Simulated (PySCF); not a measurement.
C₂H₃AuN, SMILES C[N+]#[C-]->[Au+], charge +1, multiplicity 1.

Geometry optimised at r2SCAN-D4/def2-SVP. The multiplicity is an assumed one; other spin states were not compared. The isomer is the one that the SMILES or the coordinates give; other isomers of the formula were not compared. The def2 effective core potentials stand for the cores of Au; spin–orbit coupling is left out.

Calculation: PBE/def2-TZVPD run with PySCF.

Symmetry labels are those of the subgroup Cs that the program uses (full group C3v).

### Question
List the valence orbital energies around the gap with their symmetry. (An estimate is asked for; the answer gives what the named calculation found.)

### Answer

| orbital | symmetry | energy (eV) |
|---|---|---|
| HOMO−7 | A" | -16.89 |
| HOMO−6 | A' | -14.83 |
| HOMO−5 | A" | -14.83 |
| HOMO−4 | A' | -13.38 |
| HOMO−3 | A" | -13.38 |
| HOMO−2 | A' | -13.30 |
| HOMO−1 | A" | -13.30 |
| HOMO | A' | -12.67 |
| LUMO | A' | -9.19 |
| LUMO+1 | A" | -7.05 |
| LUMO+2 | A' | -7.05 |
| LUMO+3 | A' | -4.15 |
